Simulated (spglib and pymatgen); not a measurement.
Space group I4/mmm (No. 139); a = 3.817 Å, b = 3.817 Å, c = 7.605 Å, α = 90.00°, β = 90.00°, γ = 90.00°

```csv
atom,site,symmetry,x,y,z
Fe,2a,4/mmm,0.0000,0.0000,0.0000
Ir,4d,-4m2,0.0000,0.5000,0.2500
Ir,2b,4/mmm,0.0000,0.0000,0.5000
```

Decompose the zone-centre vibrations into irreducible representations and say which are IR or Raman active.

Point group 4/mmm, 4 atoms in the primitive cell, 12 modes. Γ = B1g + Eg + 3A2u + 3Eu. Acoustic: A2u + Eu. IR active: 2A2u + 2Eu. Raman active: B1g + Eg. Silent: none. (Labels as in phonopy's character tables, standard setting.)

Can this crystal be polar, piezoelectric or chiral, and how many independent tensor components has it?


```
Item                                                                                    Value
------------------------  -------------------------------------------------------------------
Point group                                                                             4/mmm
Centre of inversion                                                                       yes
Chiral (Sohncke) group                                                                     no
Spontaneous polarisation                                                            forbidden
Dielectric tensor                                       2 independent; non-zero ε11, ε22, ε33
Piezoelectric tensor                                                                 all zero
Elastic tensor            6 independent; non-zero C11, C12, C13, C22, C23, C33, C44, C55, C66
```

(Cartesian frame: a along x, b in the xy plane; Voigt indices.)

Coordinates from mp-1184336 of the Materials Project (computed, not measured). Analysis: spglib and pymatgen, 0.01 Å.
